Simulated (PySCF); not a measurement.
Gas-phase reaction: InH + 2 Br2 → InBr3 + HBr

Method: PySCF energies (xtb for GFN2) plus ideal-gas RRHO corrections (1 bar). † marks an energy on the PBE0/def2-TZVP geometry and frequencies; other levels use their own. MP2 and CCSD(T) freeze the core. All species are closed-shell singlets. In: scalar-relativistic def2 core potential, no spin-orbit coupling. Br: all electrons, no relativistic terms. InH: computed as isolated molecules; such fragments, hydroxides, amides, oligomers or adducts are transient or little studied in the gas. MP2 isn't extrapolated to the basis-set limit. CCSD(T) isn't extrapolated to the basis-set limit.

| level | ΔH°(298 K), kJ |
|---|---|
| BLYP/def2-TZVP† | -486 |
| CCSD(T)/def2-SVP† | [?] |
| GFN2-xTB | -402 |
| MP2/def2-TZVPP† | [?] |
| PBE/def2-TZVP† | [?] |
| PBE0/def2-QZVP† | -557 |
| PBE0/def2-TZVP | [?] |
| LDA/def2-TZVP† | -562 |
| ωB97M-V/def2-TZVP† | -567 |
| ωB97X-V/def2-TZVP† | -579 |

**Question.** Fill in the missing entries.

**Answer.** 
- CCSD(T)/def2-SVP†, ΔH°(298 K), kJ: -598
- MP2/def2-TZVPP†, ΔH°(298 K), kJ: -608
- PBE/def2-TZVP†, ΔH°(298 K), kJ: -523
- PBE0/def2-TZVP, ΔH°(298 K), kJ: -560
